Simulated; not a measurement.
A geometry relaxed with B3LYP-D3(BJ)/def2-TZVP, charge 0, multiplicity 2:

```xyz
7

H     -2.3897    -0.1332     0.7836
H     -1.6488    -0.5750    -0.6286
N      1.5157     0.2076    -0.0306
H      1.5502    -0.1463    -0.9757
N     -1.5122    -0.1811     0.2911
Al     0.0478     0.3493     0.9698
H      2.4370     0.4787     0.2738
```

Task: Write the SMILES of this molecule.

Result: `[NH2][Al][NH2]`
